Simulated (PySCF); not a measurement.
Gas-phase reaction: 6 CH₃SiH + C₄H₁₀ (n-butane) + C₂H₂ (acetylene) → 6 (CH₃)₂Si

Energies from PySCF (xtb for GFN2), thermal terms from the rigid-rotor harmonic-oscillator model, ideal gas at 1 bar. S°(298 K) at PBE0/def2-TZVP differs from the NASA 1993 table for C₄H₁₀ (n-butane) (-9 J/mol/K); whether the harmonic model or the table's entry is off was not settled. † marks an energy on the PBE0/def2-TZVP geometry and frequencies; other levels use their own. MP2 and CCSD(T) freeze the core. All species are closed-shell singlets. B3LYP is the form with VWN-RPA correlation. No R ln 2 is added for the mirror-image form of (CH₃)₂Si. CH₃SiH, (CH₃)₂Si: computed as isolated molecules; such fragments, hydroxides, amides, oligomers or adducts are transient or little studied in the gas. MP2 isn't extrapolated to the basis-set limit; its ΔH°(298 K) is -439.4 kJ in def2-SVP and -497.7 kJ in def2-TZVPP. CCSD(T) isn't extrapolated to the basis-set limit. The harmonic model lacks anharmonicity and excited electronic states, which grow with temperature; levels with a mode under 35 cm⁻¹ are left out. Internal rotation in CH₃SiH, C₄H₁₀ (n-butane), (CH₃)₂Si is treated as a harmonic vibration of one conformer, which makes the entropy rough.

| level | ΔE electronic, kJ | ΔH°(298 K), kJ | ΔS°(298 K), J/K | ΔG°(1600 K), kJ |
|---|---|---|---|---|
| B3LYP/def2-TZVP† | -490 | -449 | -285 | -22 |
| CCSD(T)/def2-SVP† | -449 | -408 | -285 | 19 |
| GFN2-xTB | -286 | -231 | -219 | 106 |
| MP2/def2-SVP† | -480 | -439 | -285 | -12 |
| PBE0/def2-TZVP | -555 | -514 | -285 | -87 |
ΔH° is lowest at PBE0/def2-TZVP and highest at GFN2-xTB. No reference value is set beside these.
